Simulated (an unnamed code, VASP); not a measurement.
# In2SeS in two plane-wave programs

Aim: how closely do two programs agree when they are given the same cell, functional and k mesh? Of the first pair: The structure shown is the start of the unnamed-code relaxation below; VASP solves that cell, so the two are compared at the walk's first step.

Main program and level: unnamed code; plane waves, with VASP 6.6.1 beside it; revPBE.

## (1) The structure

The cell holds 4 atoms: 2 In, 1 Se and 1 S. Cell: a = 6.057 Å, b = 6.057 Å, c = 29.832 Å, α = 90.0°, β = 90.0°, γ = 141.4°. As first built, before any earlier steps moved the atoms or strained the cell (in the runner's words): the Se of the upper face replaced by S in a single layer of InSe. Vacuum lies along c. The height across the vacuum is the one that the program set for its solve, not the one typed.

Structure file:

```cif
data_structure
_symmetry_space_group_name_H-M 'P 1'
_symmetry_Int_Tables_number 1
_cell_length_a 6.0572
_cell_length_b 6.0572
_cell_length_c 29.8320
_cell_angle_alpha 90.000
_cell_angle_beta 90.000
_cell_angle_gamma 141.398
_cell_volume 682.87
loop_
_atom_site_label
_atom_site_type_symbol
_atom_site_fract_x
_atom_site_fract_y
_atom_site_fract_z
_atom_site_occupancy
In1 In 0.00000 0.00000 0.31935 1
In2 In 0.76664 0.23336 0.32076 1
Se3 Se 0.59211 0.40789 0.26951 1
S4 S 0.17453 0.82547 0.37060 1
```

## (2) the unnamed code: relaxation, revPBE

The unnamed code runs on its default PAW (the set named soft_2) files.

The two programs are compared at the cell with which this relaxation starts, whose forces are those of its first step.

Contents of input.yaml:

```yaml
crystal:
  lattice:
    - [6.057159666, -5.0e-09, 0.0]
    - [-4.73369136, 3.7790672564, 0.0]
    - [0.0, 0.0, 19.09573799]
  atoms:
    - { symbol: In, position: [0.0, 0.0, 0.49889707] }
    - { symbol: In, position: [0.76663715, 0.23336285, 0.50110293] }
    - { symbol: Se, position: [0.59210865, 0.40789135, 0.42102999] }
    - { symbol: S, position: [0.1745285, 0.8254715, 0.57897001] }
  periodic: [true, true, false]
kpoints:
  mp_grid: { grid: [6, 6, 1] }
scf:
  occupations: { method: fermi_dirac, width: 0.05 }
hamiltonian:
  xc: revpbe
output:
  forces: true
  stress: true
relax:
  f_tol: 0.02
  max_steps: 50
  cell: {}
```

On the command line:

```console
$ dft run input.yaml --threads 1 --pin off --max-ram 4096MiB --backend cpu --events-out ev --progress --plain --runs-dir out
```

Numbers of over 12 decimals in the logs are rounded to 6 here.

Output:

```text
Warning: crystal.periodic: the lattice vector that does not repeat stood 0.000° off the slab's normal, 19.096 Å along it as the deck builds it. The run solves the slab on a vector along the normal, 29.832 Å long, with every atom where it was (on the deck's vector they left 16.08 Å outside them, and the widest stretch free of ions among them is 1.49 Å). A fractional position that the run reports is one of the run's ce [...]
crystal.periodic: the lattice vector that does not repeat stood 0.000° off the slab's normal, 19.096 Å along it as the deck builds it. The run solves the slab on a vector along the normal, 29.832 Å long, with every atom where it was (on the deck's vector they left 16.08 Å outside them, and the widest stretch free of ions among them is 1.49 Å). A fractional position that the run reports is one of the run's cell, which [...]
Engine: dft, aarch64-unknown-linux-gnu
Pseudopotentials: kind: paw
Pseudopotential: In, paw, valence charge 13, recommended cutoff 420 eV (normal), In.paw
Pseudopotential: Se, paw, valence charge 16, recommended cutoff 420 eV (normal), Se.paw
Pseudopotential: S, paw, valence charge 6, recommended cutoff 420 eV (normal), S.paw
Functional definition: revPBE
  parameter kappa = 1.245
  parameter beta = 0.066725
  exchange = pbe_x(kappa = kappa, mu = beta*pi^2/3)
  correlation = pbe_c(beta = beta)
Crystal: 4 atoms, lattice volume = 682.866 Å³
Basis set: ecut = 420 eV, 13327 PW (Γ), exchange–correlation on 90×90×400 points (8 copies of the dense FFT grid, shifted against one another)
Bands: 29, of which v1, the nominal top of the filled ones, is band 24 counted from 1 (23 counted from 0)
Symmetry: 2 space group operations
Space group: Cm (ITA 8), of the structure as read, at distance tolerance 8.8e-5 Å
k-points: 13 of 36 (time reversal used)
Non-local potential: In, projectors of the file, l = 0: 2, l = 1: 2, l = 2: 2, l = 3: 2
Non-local potential: Se, projectors of the file, l = 0: 2, l = 1: 2, l = 2: 3, l = 3: 1
Non-local potential: S, projectors of the file, l = 0: 2, l = 1: 2, l = 2: 2
PAW form: soft (Blöchl's): semilocal exchange-correlation on the pseudo side does not see the compensation charge
PAW frozen core: In, regenerated for the run's functional, and the local potential with it (the file was generated under x = pbe(κ = 0.804, μ = 0.219515), c = pbe(β = 0.066725))
PAW frozen core: Se, regenerated for the run's functional, and the local potential with it (the file was generated under x = pbe(κ = 0.804, μ = 0.219515), c = pbe(β = 0.066725))
[...]
SCF iter   4: F=—  HF=-17587.789352 eV  |F-HF|=—  |Δ(HF+E_count)|=   1.50e-4  Δρ=8.14e-5  dr2=3.36e-5  ethr=2.61e-6  ⟨swp⟩=1.8  Hψ=406  notcnv=0
SCF iter   5: F=—  HF=-17587.789294 eV  |F-HF|=—  |Δ(HF+E_count)|=   5.74e-5  Δρ=1.88e-5  dr2=2.87e-6  ethr=7.01e-8  ⟨swp⟩=2.9  Hψ=677  notcnv=0
SCF iter   6: F=-17587.789295 eV  HF=-17587.789295 eV  |F-HF|=1.46e-7  |Δ(HF+E_count)|=   8.68e-7  Δρ=6.51e-6  dr2=2.33e-7  ethr=8.33e-10  ⟨swp⟩=4.4  Hψ=2124  notcnv=0
SCF 5 converged in 6 iterations: F = -17587.789295 eV  dr2 = 2.33e-7
relax step   5: F+E_penalty+E_count = -17587.78929548 eV  Δ(F+E_penalty+E_count) = -2.243e-3 eV  max|allowed force component| = 1.163e-1 eV/Å  Δτ_max = 0.0330 Å  P = -0.023 N/m  Ω = 689.504 Å³  energy of the carried Pulay correction = -2.371e-4 eV  fix = [c, alpha, beta]  reactions: c +0.000 N/m; alpha +0.000, beta -0.000 N/m/rad  (6 SCF iters, dr2 threshold 4.00e-7 eV, accepted)
[...]
relax step   6: F+E_penalty+E_count = -17587.79195168 eV  Δ(F+E_penalty+E_count) = -2.656e-3 eV  max|allowed force component| = 3.525e-2 eV/Å  Δτ_max = 0.0160 Å  P = -0.062 N/m  Ω = 688.711 Å³  energy of the carried Pulay correction = -2.090e-4 eV  fix = [c, alpha, beta]  reactions: c -0.000 N/m; alpha +0.000, beta -0.000 N/m/rad  (6 SCF iters, dr2 threshold 4.00e-7 eV, accepted)
[...]
relax step   7: F+E_penalty+E_count = -17587.79228484 eV  Δ(F+E_penalty+E_count) = -3.332e-4 eV  max|allowed force component| = 7.971e-3 eV/Å  Δτ_max = 0.0049 Å  P = -0.000 N/m  Ω = 686.932 Å³  energy of the carried Pulay correction = -1.457e-4 eV  fix = [c, alpha, beta]  reactions: c -0.000 N/m; alpha +0.000, beta -0.000 N/m/rad  (6 SCF iters, dr2 threshold 7.77e-8 eV, accepted)
[...]
relax step   8: F+E_penalty+E_count = -17587.79242100 eV  Δ(F+E_penalty+E_count) = -1.362e-4 eV  max|allowed force component| = 8.112e-3 eV/Å  Δτ_max = 0.0000 Å  P = -0.002 N/m  Ω = 686.932 Å³  fix = [c, alpha, beta]  reactions: c -0.000 N/m; alpha +0.000, beta -0.000 N/m/rad  stress off target by 1.28e-2 N/m on what of the cell is left free  SCF on the basis re-selected at this cell (its energy is not comparable with the rows above)  (9 SCF iters)
basis re-selected at this cell: Δ(F+E_penalty+E_count) = -1.362e-4 eV, ΔP = -0.002 N/m vs the last step (what re-selecting the basis moved, of the pressure what is left beyond the Pulay correction that the steps carried, after the strain that the cell walked since its last selection, with what the two solves' SCF thresholds leave and, on support functions, any second-order correction that the steps lacked; it is no m [...]
SCF converged after 9 iterations
Free energy (F): -17587.792421 eV
Harris-Foulkes:  -17587.792421 eV  (|F-HF|=1.71e-9)
Internal energy: -17587.792421 eV  (E = F + TS)
E sigma→0 (E₀):  -17587.792421 eV
Fermi energy:    -4.655401 eV
--- Per-component energies (eV) ---
  E_band       = -1095.226529
  E_kinetic    = 707.306071
  E_local      = -61010.390620  (includes V_loc(G=0)·N_el)
  E_nonlocal   = 165.720548
  E_hartree    = 29907.382548
  E_xc         = -630.907565
  E_vxc        = -380.448272  (∫ρ·V_xc dr)
  E_paw        = -10840.106596  (= ΣΔE_a)
  E_vpaw       = -392.178999  (= ΣTr[D̂ρ^β])
  E_aug_tail   = -0.000540  (compensation charges beyond the density's cutoff)
  E_ewald      = 24113.332033
  E_core_change = -0.128300  (= ΣΔE_core)
  E_smearing   = -0.000000  (= −TS)
  E_closure    = 0.000000  (closes the sum)
  Σ components = -17587.792421   (vs F -17587.792421, Δ=0.00e0)
--- Forces (eV/Å), atoms counted from 1 ---
  atom   1  In     0.00308539    -0.00108054    -0.00242577
  atom   2  In    -0.00811171     0.00284080     0.00381143
  atom   3  Se     0.00159900    -0.00055999     0.00150756
  atom   4  S      0.00342736    -0.00120030    -0.00289480
  max |Σ_I F_I| component: 1.58e-6 eV/Å
--- 2D stress c σ (N/m, compression-positive) ---
        0.006381      -0.006708      -0.000000
       -0.006708      -0.010423      -0.000000
       -0.000000      -0.000000       0.000000
  P = ½ c Tr σ = -0.0020 N/m
--- Relaxed structure (7 steps of the walk, 7 accepted, 1 SCFs on fresh bases) ---
  F+E_penalty+E_count = -17587.79242100 eV   max|allowed force component| = 8.112e-3 eV/Å   (the final SCF, on the basis selected at the relaxed cell)
  cell:  # Å, volume = 686.9323 Å³
    - [5.987503, 0.070832, 0]
    - [-4.635062, 3.790964, 0]
    - [0, 0, 29.831962]
  atoms:
    - { symbol: In, position: [0.00564666, -0.00564666, 0.310725] }
    - { symbol: In, position: [0.760528, 0.239472, 0.332628] }
    - { symbol: Se, position: [0.598379, 0.401621, 0.263851] }
    - { symbol: S, position: [0.168721, 0.831279, 0.373016] }
```

The job ended after 3 min (1 thread of Arm Neoverse V2, shared host; peak memory 0.81 GiB).

Reading the cycles: dr2 is the Hartree energy of the density residual (eV), the measure of convergence; HF is the Harris–Foulkes estimate of the energy, which meets the free energy F at convergence.

## (3) VASP: single point, revPBE, start cell, pair 1

The same cell, functional, mesh and smearing now go to VASP, with its own data sets.

Lines of VASP's logs that name or quote its potential files are left out.

Contents of INCAR:

```
SYSTEM = In2SeS
PREC = Accurate
ENCUT = 400
EDIFF = 1E-06
NELM = 120
ISMEAR = -1
SIGMA = 0.05
LREAL = .FALSE.
ALGO = Normal
GGA = RE
NBANDS = 25
LORBIT = 11
LWAVE = .FALSE.
LCHARG = .FALSE.
ISIF = 2
LDIPOL = .TRUE.
IDIPOL = 3
DIPOL = 0.5 0.5 0.32
LVHAR = .TRUE.
LASPH = .TRUE.
GGA_COMPAT = .FALSE.
EFERMI = MIDGAP
NELMDL = -8
```

Contents of POSCAR:

```
In2SeS
1.0
    6.0571600000      0.0000000000      0.0000000000
   -4.7336910000      3.7790670000      0.0000000000
    0.0000000000      0.0000000000     29.8319620000
In Se S
2 1 1
Direct
    0.0000000000      0.0000000000      0.3193490257
    0.7666371396      0.2333628909      0.3207610012
    0.5921086677      0.4078914187      0.2695055055
    0.1745284719      0.8254714722      0.3706045214
```

Contents of KPOINTS:

```
Automatic mesh
0
Gamma
6 6 1
0 0 0
```

PAW data sets: In_d, Se and S (PBE family, release 64).

On the command line:

```console
$ mpirun -np 1 vasp_std
```

Output:

```text
[banner, memory and clock lines left out]
running    1 mpi-ranks, on    1 nodes
 distrk:  each k-point on    1 cores,    1 groups
 distr:  one band on    1 cores,    1 groups

 POSCAR found type information on POSCAR InSeS
 POSCAR found :  3 types and       4 ions
|                                                                             |
|               ----> ADVICE to this user running VASP <----                  |
|                                                                             |
|     You enforced a specific xc type in the INCAR file but a different       |
|     [... a line on the potential file left out ...]
|     I HOPE YOU KNOW WHAT YOU ARE DOING!                                     |
|                                                                             |

 LDA part: xc-table for (Slater+PW92), standard interpolation
 POSCAR, INCAR and KPOINTS ok, starting setup
 FFT: planning ... GRIDC
 FFT: planning ... GRID_SOFT
 FFT: planning ... GRID
 WAVECAR not read
 entering main loop
       N       E                     dE             d eps       ncg     rms          rms(c)
DAV:   1     0.242727089028E+03    0.24273E+03   -0.12805E+04   866   0.887E+02
DAV:   2     0.158712672051E+02   -0.22686E+03   -0.22412E+03   812   0.260E+02
DAV:   3    -0.134720512749E+02   -0.29343E+02   -0.29217E+02   838   0.104E+02
DAV:   4    -0.142227880620E+02   -0.75074E+00   -0.74927E+00   834   0.214E+01
DAV:   5    -0.142472564534E+02   -0.24468E-01   -0.24465E-01  1010   0.340E+00
DAV:   6    -0.142477799815E+02   -0.52353E-03   -0.52352E-03   987   0.452E-01
DAV:   7    -0.142477957840E+02   -0.15802E-04   -0.15802E-04  1027   0.729E-02
DAV:   8    -0.142477962146E+02   -0.43057E-06   -0.43058E-06   948   0.122E-02    0.790E+00
DAV:   9    -0.133358195339E+02    0.91198E+00   -0.19517E+00  1015   0.206E+01    0.558E+00
DAV:  10    -0.133214531038E+02    0.14366E-01   -0.10058E+00   996   0.647E+00    0.168E+00
DAV:  11    -0.133146750538E+02    0.67780E-02   -0.13876E-01   946   0.366E+00    0.979E-01
DAV:  12    -0.133171355757E+02   -0.24605E-02   -0.21588E-02   859   0.916E-01    0.339E-01
DAV:  13    -0.133179759691E+02   -0.84039E-03   -0.29436E-03   955   0.400E-01    0.199E-01
DAV:  14    -0.133185044878E+02   -0.52852E-03   -0.11984E-03   920   0.216E-01    0.411E-02
[...]
DAV:  19    -0.133183833785E+02   -0.30736E-04   -0.75057E-07   570   0.129E-02    0.333E-03
DAV:  20    -0.133184540179E+02   -0.70639E-04   -0.33632E-06   640   0.871E-03    0.221E-03
DAV:  21    -0.133184756345E+02   -0.21617E-04   -0.81341E-07   611   0.546E-03    0.133E-03
DAV:  22    -0.133184977167E+02   -0.22082E-04   -0.13202E-06   547   0.451E-03    0.844E-04
DAV:  23    -0.133185002285E+02   -0.25118E-05   -0.23371E-07   644   0.339E-03    0.803E-04
DAV:  24    -0.133185036447E+02   -0.34162E-05   -0.69009E-08   603   0.218E-03    0.361E-04
DAV:  25    -0.133185072340E+02   -0.35893E-05   -0.12841E-07   566   0.186E-03    0.293E-04
DAV:  26    -0.133185079680E+02   -0.73395E-06   -0.11327E-08   644   0.150E-03
   1 F= -.13318508E+02 E0= -.13318508E+02  d E =-.324691E-09
```

(Continued in part 2 of 2.)

[Lines on the potential files, build, host, timing and source positions are cut from VASP's logs without a mark.]

[Logs are printed without paths, hosts, clocks, repeated set-up lines and the standing remarks that a program may print on its own settings, such as how far it seeks lower states.]

[Hosts, paths, dates, database ids (printed as entryN), source tags and the programs' standing remarks are cut or masked in the printed files.]

[VASP runs that did not converge can be left out without a line of their own.]
